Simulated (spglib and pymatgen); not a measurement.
**SrMgPt in Pnma**

Space group Pnma (No. 62); a = 7.5730 Å, b = 4.4434 Å, c = 8.5803 Å, α = 90.00°, β = 90.00°, γ = 90.00°

```
atom  site  symmetry       x       y       z
----  ----  --------  ------  ------  ------
Sr      4c       .m.  0.0272  0.2500  0.8219
Mg      4c       .m.  0.1366  0.2500  0.4362
Pt      4c       .m.  0.2814  0.2500  0.1173
```

In the conventional cell, repeated periodically, the Mg atom at (0.1366, 0.2500, 0.4362) of the first cell is replaced by Sc; no atom relaxes.

Problem. Give the symmetry of the changed crystal and its independent sites.

Solution. Monoclinic, point group m (order 2, from 8), Pearson symbol mP12. Geometry alone; nothing is said of energy. Sites in one of the equivalent settings:

Space group Pm (No. 6); a = 7.573 Å, b = 4.443 Å, c = 8.580 Å, α = 90.00°, β = 90.00°, γ = 90.00°

```tsv
atom	site	symmetry	x	y	z
Sr	1a	m	0.0272	0.0000	0.8219
Sr	1b	m	0.9728	0.5000	0.1781
Sr	1b	m	0.4728	0.5000	0.3219
Sr	1a	m	0.5272	0.0000	0.6781
Sc	1a	m	0.1366	0.0000	0.4362
Mg	1b	m	0.8634	0.5000	0.5638
Mg	1b	m	0.3634	0.5000	0.9362
Mg	1a	m	0.6366	0.0000	0.0638
Pt	1a	m	0.2814	0.0000	0.1173
Pt	1b	m	0.7186	0.5000	0.8827
Pt	1b	m	0.2186	0.5000	0.6173
Pt	1a	m	0.7814	0.0000	0.3827
```

The structure is the DFT-relaxed one (GGA, GGA+U or r2SCAN) of Materials Project entry mp-1103033. By spglib and pymatgen, symprec 0.01 Å.
